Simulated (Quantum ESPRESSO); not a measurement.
# Fixed-spin-moment curve of TmIn, part 2 of 2

Wanted: E(M) for TmIn from a parallel start.

Quantum ESPRESSO 7.5; PBE with U = 4.8 eV on Tm f (atomic projectors); plane waves with SSSP 1.3 efficiency PBE potentials, no spin-orbit coupling.

So far, absolute magnetization (μB): step 2 (the free run) 1.10; step 4 (tot magnetization 0.279, fixed moment 0.279 μB a cell) 1.18.

## 5. Moment fixed at 0.559 μB

The input, pw.in:

```
&CONTROL
  calculation = 'scf'
  prefix = 'pwscf'
  outdir = './tmp'
  pseudo_dir = './pseudo'
  disk_io = 'nowf'
/
&SYSTEM
  ibrav = 0
  celldm(1) = 8
  nat = 2
  ntyp = 2
  ecutwfc = 50
  ecutrho = 400
  nbnd = 26
  occupations = 'smearing'
  smearing = 'fd'
  degauss = 0.00734986
  nspin = 2
  starting_magnetization(1) = 0.0243
  starting_magnetization(2) = 0
  tot_magnetization = 0.559
/
&ELECTRONS
  conv_thr = 4d-09
  electron_maxstep = 150
  mixing_beta = 0.3
/
ATOMIC_SPECIES
Tm    168.9342 Tm.paw.z_23.atompaw.wentzcovitch.v1.2.upf
In    114.8180 In.pbe-dn-rrkjus_psl.0.2.2.UPF
CELL_PARAMETERS alat
   0.8832107474970    0.0000000000000    0.0000000000000
   0.0000000000000    0.8832107474970    0.0000000000000
   0.0000000000000    0.0000000000000    0.8832107474970
ATOMIC_POSITIONS crystal
Tm      0.5000000000    0.5000000000    0.5000000000
In      0.0000000000    0.0000000000    0.0000000000
K_POINTS automatic
8 8 8 0 0 0
HUBBARD {atomic}
U Tm-4f 4.8000
```

Launch:

```bash
> OMP_NUM_THREADS=1 mpirun -n 2 pw.x -nk 2 -in pw.in > pw.out
```

Output:

```text
     [... lines left out ...]
Program PWSCF v.7.5 starts
     [... lines left out ...]
     number of atoms/cell      =            2
     [... lines left out ...]
     number of electrons       =        36.00 (up:  18.28, down:  17.72)
     number of Kohn-Sham states=           26
     kinetic-energy cutoff     =      50.0000  Ry
     charge density cutoff     =     400.0000  Ry
     scf convergence threshold =      4.0E-09
     [... lines left out ...]
     48 Sym. Ops., with inversion, found
     [... lines left out ...]
     number of k points=    35  Fermi-Dirac smearing, width (Ry)=  0.0073
     [... lines left out ...]
     iteration # 23     ecut=    50.00 Ry     beta= 0.30
     [... lines left out ...]
     Magnetic moment per site  (integrated on atomic sphere of radius R)
     atom   1 (R=0.316)  charge= 21.3656  magn=  0.8792
     atom   2 (R=0.316)  charge= 11.8350  magn= -0.1161
     [... lines left out ...]
     Tr[ns(  1)] (up, down, total) =   6.93011  5.98348 12.91359
     [... lines left out ...]
     the spin up/dw Fermi energies are    12.4774   13.0455 ev
!    total energy              =   -1091.07845821 Ry
     estimated scf accuracy    <          3.6E-09 Ry
     smearing contrib. (-TS)   =      -0.01957643 Ry
     [... lines left out ...]
     total magnetization       =     0.56 Bohr mag/cell
     absolute magnetization    =     1.30 Bohr mag/cell
     convergence has been achieved in  23 iterations
```

The job ended after 77 s (2 MPI ranks of Arm Neoverse V2, shared host; peak memory 0.65 GiB; 2.6 min of CPU time).

Read from the output:

```yaml
magnetization: 0.559 μB
absolute_magnetization: 1.296 μB
half_the_difference_of_the_two_fermi_energies: -284 meV
largest_moment: 0.8792 μB
```

## 6. An input with a fault

One input was spoiled on purpose, to see how the program answers.

The input, pw.in:

```
&CONTROL
  calculation = 'scf'
  prefix = 'pwscf'
  outdir = './tmp'
  pseudo_dir = './pseudo'
  disk_io = 'nowf'
/
&SYSTEM
  ibrav = 0
  nat = 2
  ntyp = 2
  ecutwfc = 50
  ecutrho = 400
  nbnd = 26
  occupations = 'smearing'
  smearing = 'fd'
  degauss = 0.00734986
  nspin = 2
  starting_magnetization(1) = 0.087
  starting_magnetization(2) = 0
/
&ELECTRONS
  conv_thr = 4d-09
  electron_maxstep = 6
  mixing_beta = 0.3
/
ATOMIC_SPECIES
Tm    168.9342 Tm.paw.z_23.atompaw.wentzcovitch.v1.2.upf
In    114.8180 In.pbe-dn-rrkjus_psl.0.2.2.UPF
CELL_PARAMETERS angstrom
   3.7390000000    0.0000000000    0.0000000000
   0.0000000000    3.7390000000    0.0000000000
   0.0000000000    0.0000000000    3.7390000000
ATOMIC_POSITIONS crystal
Tm      0.5000000000    0.5000000000    0.5000000000
In      0.0000000000    0.0000000000    0.0000000000
K_POINTS automatic
8 8 8 0 0 0
HUBBARD {atomic}
U Tm-4f 4.8000
```

Output:

```text
     [... lines left out ...]
Program PWSCF v.7.5 starts
     [... lines left out ...]
     number of atoms/cell      =            2
     [... lines left out ...]
     number of electrons       =        36.00
     number of Kohn-Sham states=           26
     kinetic-energy cutoff     =      50.0000  Ry
     charge density cutoff     =     400.0000  Ry
     scf convergence threshold =      4.0E-09
     [... lines left out ...]
     48 Sym. Ops., with inversion, found
     [... lines left out ...]
     number of k points=    35  Fermi-Dirac smearing, width (Ry)=  0.0073
     [... lines left out ...]
     iteration #  6     ecut=    50.00 Ry     beta= 0.30
     [... lines left out ...]
     estimated scf accuracy    <       0.24639363 Ry
     total magnetization       =     1.46 Bohr mag/cell
     absolute magnetization    =     1.48 Bohr mag/cell
     [... lines left out ...]
     convergence NOT achieved after   6 iterations: stopping
[key lines of the parts left out:]
total energy              =   -1091.04635091 Ry
```

Wall time 23 s (2 MPI ranks); peak memory 0.49 GiB.

Residual by cycle:

cycle, log10 residual and a bar from the least value:
```
        1        1.4 ############
        2        2.7 ##############################
        3        1.2 #########
        4        0.5 
        5        0.5 
        6        0.5
```

No converged result was reached; the numbers in the log don't describe the system.

After 6 cycles the residual stands at 3.4. The cap of 6 cycles in the input ended the loop.

The fault put into the input: too few SCF iterations.

## 7. E(M)

The runs not shown differ in the target, the start and the number of states alone. The point at 1.08 μB is the free run, entered with slope zero.

Table of energy over the lowest by total spin moment:

| total spin moment (μB a cell) | energy over the lowest (meV a cell) |
| --- | --- |
| 0.279 | 169 |
| 0.559 | 75.0 |
| 0.838 | 16.2 |
| 1.076 | 0 |
| 1.117 | 0.504 |
| 1.397 | 35.2 |
| 1.676 | 122 |

The dE/dM by total spin moment:

| total spin moment (μB a cell) | dE/dM (meV/μB) |
| --- | --- |
| 0.279 | -355 |
| 0.559 | -284 |
| 0.838 | -135 |
| 1.076 | 0 |
| 1.117 | 24.9 |
| 1.397 | 226 |
| 1.676 | 397 |

The largest site moment by total spin moment:

| total spin moment (μB a cell) | largest site moment (μB) |
| --- | --- |
| 0.279 | 0.669 |
| 0.559 | 0.879 |
| 0.838 | 1.000 |
| 1.076 | 1.09 |
| 1.117 | 1.10 |
| 1.397 | 1.20 |
| 1.676 | 1.31 |

## 8. Results

```
moment of the free run                              : 1.08 μB a cell
ΔE/ΔM² from the lowest point to 1.40 and to 0.84 μB : 342 and 286 meV/μB²
```

**Reading.** The points show one minimum alone. No converged point was had at 0 μB. The cell holds one seeded atom, so opposed orders, which may lie lower, cannot form in it. Open 4f shells have many stationary orbital fillings, so the state need not be the lowest, and spin-only moments miss the orbital part. Energies are free energies at an electronic temperature of 1160 K, which lowers moments and differences where the moments are itinerant. Degenerate orbitals of a corrected shell are partly filled. Whether a state of lower symmetry lies under this one was not tested; under a U it often does.

[Logs and program files are shortened in this print: banners, set-up blocks, solver, clock and traceback lines can be left out without a mark of their own.]

[Logs are printed without paths, hosts, clocks, repeated set-up lines and the standing remarks that a program may print on its own settings, such as how far it seeks lower states.]

[Hosts, paths, dates, database ids (printed as entryN), source tags and the programs' standing remarks are cut or masked in the printed files.]

[Where a cell is said to come from a database of computed structures, the database is the Materials Project.]
